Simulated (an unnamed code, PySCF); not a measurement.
Gas-phase reaction in SMILES: F/C=C/C(F)(F)F [(E)-1,3,3,3-tetrafluoroprop-1-ene] + 5 C (CH4) -> C=C (C2H4) + CC (C2H6) [ethane] + 4 CF (CH3F) [fluoromethane]
Each molecule is optimised on its own at B3LYP-D3(BJ)/def2-TZVP (unnamed code), one conformer each, not searched for the lowest. Frequencies are from the unnamed code or PySCF.

Wanted: bond separation energy (enthalpy at 298 K, with B3LYP-D3(BJ) rigid-rotor harmonic-oscillator terms), in kcal/mol. Cores are frozen in the correlated levels unless marked. No spin-orbit coupling. Non-relativistic. Basis-set limits of correlation are two-point, X^-3; Hartree-Fock from the larger set. The bracket is a focal-point correction in the basis named.

| level | program | bond separation energy (kcal/mol) |
|---|---|---|
| PBE/def2-TZVPD | unnamed code | 51.1 |
| r2SCAN-D3(BJ)/def2-TZVPD | unnamed code + dftd3 | 56.5 |
| B3LYP-D4/def2-TZVPD | unnamed code + dftd4 | 47.7 |
| PBE0-D4/def2-TZVP | unnamed code + dftd4 | ___ |
| BHLYP-D3(BJ)/def2-TZVPD | unnamed code + dftd3 | 47.0 |
| BHLYP-D4/def2-TZVPD | unnamed code + dftd4 | 47.4 |
| B2PLYP-D4/def2-TZVPD | unnamed code + dftd4 | ___ |
| SCS-MP2/cc-pVTZ | unnamed code | 51.4 |
| RI-MP2/CBS(cc-pVTZ,cc-pVQZ)+[CCSD(T)-MP2]/cc-pVTZ | unnamed code | 49.7 |

Problem. Complete the blanks.

Solution. 
- PBE0-D4/def2-TZVP, bond separation energy (kcal/mol): 53.8
- B2PLYP-D4/def2-TZVPD, bond separation energy (kcal/mol): 48.7
